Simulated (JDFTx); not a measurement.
An input for JDFTx (a modified build) (HfOs(100), linear PCM (GLSSA13), water, 1 M KF; bohr, hartree) and the course of its log:

```
lattice \
  6.1292699934 0.0000000000 0.0000000000 \
  0.0000000000 6.1292699934 0.0000000000 \
  0.0000000000 0.0000000000 42.5188378041
coords-type Lattice
ion Hf 0.0000000000 0.0000000000 -0.1408595333 0
ion Hf 0.0000000000 0.0000000000 0.0000000000 0
ion Hf 0.0000000000 0.0000000000 0.1408595333 0
ion Os 0.5000000000 0.5000000000 -0.0720771110 0
ion Os 0.5000000000 0.5000000000 0.0720771110 0
ion-species pseudo/hf_pbe_v1.upf
ion-species pseudo/os_pbe_v1.2.upf
elec-cutoff 20 100
elec-ex-corr gga-PBE
coulomb-interaction Slab 001
coulomb-truncation-embed 0 0 0
kpoint-folding 6 6 1
elec-smearing Fermi 0.01
elec-n-bands 46
target-mu -0.146630
electronic-scf nIterations 100 energyDiffThreshold 1e-07
fluid LinearPCM
pcm-variant GLSSA13
fluid-solvent H2O
fluid-cation K+ 1
fluid-anion F- 1
fluid-minimize nIterations 400 knormThreshold 1e-12
wavefunction read f0.wfns
elec-initial-eigenvals f0.eigenvals
elec-initial-fillings read f0.fillings
fluid-initial-state f0.fluidState
dump-name f0_u2.$VAR
dump End State Ecomponents EigStats BandEigs Forces ElecDensity IonicPositions Fillings Kpoints Dtot FluidDebug BoundCharge FluidDensity
```

```
[one cycle in 5 is shown, and the last three; fluid-solver lines are left out]
	FillingsUpdate:  mu: -0.146630000  nElectrons: 66.325287
SCF: Cycle:  0   G: -322.993653638578451   dG: +6.658e-01   |Residual|: 7.130e-02   |deigs|: 3.823e-06
	FillingsUpdate:  mu: -0.146630000  nElectrons: 67.400924
SCF: Cycle:  5   G: -323.612412285182131   dG: -6.901e-03   |Residual|: 2.157e-02   |deigs|: 5.069e-04
	FillingsUpdate:  mu: -0.146630000  nElectrons: 66.254330
SCF: Cycle: 10   G: -322.923603775149786   dG: +3.446e-01   |Residual|: 7.885e-02   |deigs|: 6.336e-03
	FillingsUpdate:  mu: -0.146630000  nElectrons: 67.019685
SCF: Cycle: 15   G: -323.466311505756039   dG: +8.955e-02   |Residual|: 3.700e-02   |deigs|: 2.458e-03
	FillingsUpdate:  mu: -0.146630000  nElectrons: 60.693589
SCF: Cycle: 20   G: -309.943609715476271   dG: +1.236e+01   |Residual|: 3.368e-01   |deigs|: 4.345e-02
	FillingsUpdate:  mu: -0.146630000  nElectrons: 66.876795
SCF: Cycle: 25   G: -323.493495456741584   dG: -3.485e+00   |Residual|: 4.766e-02   |deigs|: 4.385e-02
	FillingsUpdate:  mu: -0.146630000  nElectrons: 66.127963
SCF: Cycle: 30   G: -323.399960953331629   dG: +1.747e-01   |Residual|: 7.324e-02   |deigs|: 7.600e-03
	FillingsUpdate:  mu: -0.146630000  nElectrons: 68.317831
SCF: Cycle: 35   G: -323.584959984623424   dG: -3.637e-02   |Residual|: 2.256e-02   |deigs|: 1.045e-02
	FillingsUpdate:  mu: -0.146630000  nElectrons: 66.596743
SCF: Cycle: 40   G: -323.439928123271557   dG: +1.075e-01   |Residual|: 5.155e-02   |deigs|: 3.325e-03
	FillingsUpdate:  mu: -0.146630000  nElectrons: 66.709701
SCF: Cycle: 45   G: -323.470083419639991   dG: +1.841e-01   |Residual|: 5.458e-02   |deigs|: 7.632e-03
	FillingsUpdate:  mu: -0.146630000  nElectrons: 66.902287
SCF: Cycle: 50   G: -323.422389914752614   dG: +2.256e-01   |Residual|: 4.785e-02   |deigs|: 7.546e-03
	FillingsUpdate:  mu: -0.146630000  nElectrons: 65.826377
SCF: Cycle: 55   G: -323.146115441058555   dG: +5.206e-01   |Residual|: 7.763e-02   |deigs|: 2.378e-02
	FillingsUpdate:  mu: -0.146630000  nElectrons: 57.151869
SCF: Cycle: 60   G: -287.805963498286474   dG: +9.334e-01   |Residual|: 5.653e-01   |deigs|: 1.146e-03
	FillingsUpdate:  mu: -0.146630000  nElectrons: 62.365781
SCF: Cycle: 65   G: -317.378218819917436   dG: +5.556e+00   |Residual|: 2.273e-01   |deigs|: 7.966e-02
	FillingsUpdate:  mu: -0.146630000  nElectrons: 64.499965
SCF: Cycle: 70   G: -322.387442531012880   dG: -4.533e-02   |Residual|: 1.218e-01   |deigs|: 2.078e-03
	FillingsUpdate:  mu: -0.146630000  nElectrons: 61.602944
SCF: Cycle: 75   G: -316.621399620532372   dG: +7.119e+00   |Residual|: 2.685e-01   |deigs|: 6.945e-02
	FillingsUpdate:  mu: -0.146630000  nElectrons: 66.547743
SCF: Cycle: 80   G: -323.768541676320353   dG: -8.698e-02   |Residual|: 4.163e-02   |deigs|: 7.109e-03
	FillingsUpdate:  mu: -0.146630000  nElectrons: 64.822926
SCF: Cycle: 85   G: -323.309839826101324   dG: -1.285e+00   |Residual|: 7.298e-02   |deigs|: 1.564e-02
	FillingsUpdate:  mu: -0.146630000  nElectrons: 70.823429
SCF: Cycle: 90   G: -317.321464706208133   dG: +5.929e+00   |Residual|: 2.748e-01   |deigs|: 2.863e-02
	FillingsUpdate:  mu: -0.146630000  nElectrons: 65.140908
SCF: Cycle: 95   G: -323.607080035619276   dG: -3.580e-01   |Residual|: 5.149e-02   |deigs|: 1.066e-02
	FillingsUpdate:  mu: -0.146630000  nElectrons: 64.528945
SCF: Cycle: 97   G: -323.255058682786057   dG: +2.076e-02   |Residual|: 7.663e-02   |deigs|: 1.708e-03
	FillingsUpdate:  mu: -0.146630000  nElectrons: 64.459147
SCF: Cycle: 98   G: -323.214141755606988   dG: +4.092e-02   |Residual|: 8.185e-02   |deigs|: 1.698e-03
	FillingsUpdate:  mu: -0.146630000  nElectrons: 64.288728
SCF: Cycle: 99   G: -323.037050326293354   dG: +1.771e-01   |Residual|: 9.080e-02   |deigs|: 2.727e-03
SCF: None of the convergence criteria satisfied after 100 iterations.
IonicMinimize: Iter:   0  G: -323.037050326293354  |grad|_K:  0.000e+00
IonicMinimize: Converged (|grad|_K<1.000000e-04).
```

This run gave no converged result. The electronic loop ended without meeting its threshold, so the last energy, electron count and forces aren't results.
